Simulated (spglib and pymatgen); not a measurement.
# K₂MgCl₄: one structure

A powder of K₂MgCl₄ is tetragonal.

Simulated powder pattern, Cu Kα, λ = 1.54184 Å (kinematic, ideal powder, no thermal factors, no anomalous dispersion; the 18 strongest lines at most, above 1 %, up to 2θ = 90°):

```json
[
 {"2θ (°)": "11.33", "I/Imax (%)": "39"},
 {"2θ (°)": "25.56", "I/Imax (%)": "49"},
 {"2θ (°)": "28.04", "I/Imax (%)": "61"},
 {"2θ (°)": "33.98", "I/Imax (%)": "18"},
 {"2θ (°)": "34.45", "I/Imax (%)": "43"},
 {"2θ (°)": "34.50", "I/Imax (%)": "100"},
 {"2θ (°)": "36.46", "I/Imax (%)": "97"},
 {"2θ (°)": "50.69", "I/Imax (%)": "11"},
 {"2θ (°)": "51.04", "I/Imax (%)": "48"},
 {"2θ (°)": "52.52", "I/Imax (%)": "30"},
 {"2θ (°)": "60.50", "I/Imax (%)": "11"},
 {"2θ (°)": "60.59", "I/Imax (%)": "9.6"},
 {"2θ (°)": "64.34", "I/Imax (%)": "22"},
 {"2θ (°)": "64.36", "I/Imax (%)": "25"},
 {"2θ (°)": "65.49", "I/Imax (%)": "13"},
 {"2θ (°)": "87.62", "I/Imax (%)": "9.6"},
 {"2θ (°)": "88.66", "I/Imax (%)": "12"},
 {"2θ (°)": "88.78", "I/Imax (%)": "13"}
]
```

Q: Assign Miller indices and find the cell.

A: Centring I, a = 4.9284 Å, b = 4.9284 Å, c = 15.6187 Å, α = 90.00°, β = 90.00°, γ = 90.00°. Lines: 11.33° (002), 25.56° (110), 28.04° (112), 33.98° (105), 34.45° (006), 34.50° (114), 36.46° (200), 50.69° (215), 51.04° (206), 52.52° (220), 60.50° (208), 60.59° (312), 64.34° (226), 64.36° (314), 65.49° (1 1 10), 87.62° (406), 88.66° (3 1 10), 88.78° (420). The structure behind the pattern has space group I4/mmm (No. 139); the lines alone need not fix it.

The structure is the DFT-relaxed one (GGA, GGA+U or r2SCAN) of Materials Project entry mp-27207. Analysis: spglib and pymatgen, 0.01 Å.
